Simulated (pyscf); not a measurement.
PySCF, gas phase, ωB97X-D3(BJ)/def2-SVP geometries.

Problem. H₂N–AlH–NH₂ (SMILES [NH2][AlH][NH2]) + H₃C–SiH₂–SiH₃ (SMILES C[SiH2][SiH3]) → H₃C–Al(NH₂)–NH₂ (SMILES [CH3][Al]([NH2])[NH2]) + H₃Si–SiH₃ (SMILES [SiH3][SiH3])
Surface: singlet. Broken: Al–H, C–Si. Formed: Al–C, H–Si. Give ΔE‡ and ΔE from r²SCAN/def2-TZVP, relative to the separated reactants.

Solution. ΔE‡ = 25.6 kcal/mol, ΔE = -1.1 kcal/mol. ωB97M-D3(BJ)/def2-TZVP gives 27.4 kcal/mol and -0.7 kcal/mol. Zero-point energy shifts the barrier by +2.0 kcal/mol. It is a four-centre exchange, with an imaginary mode of 367i cm⁻¹. On the product side the descent ends in a complex (not fully relaxed), 5.4 kcal/mol under the separated species and 28.7 kcal/mol under the saddle at ωB97X-D3(BJ)/def2-TZVP. At the saddle there is also a short Al–Si contact that neither side keeps. At ωB97X-D3(BJ)/def2-TZVP the barrier from the zero used here is 22.8 kcal/mol. One saddle was located; it need not be the lowest between these sides.
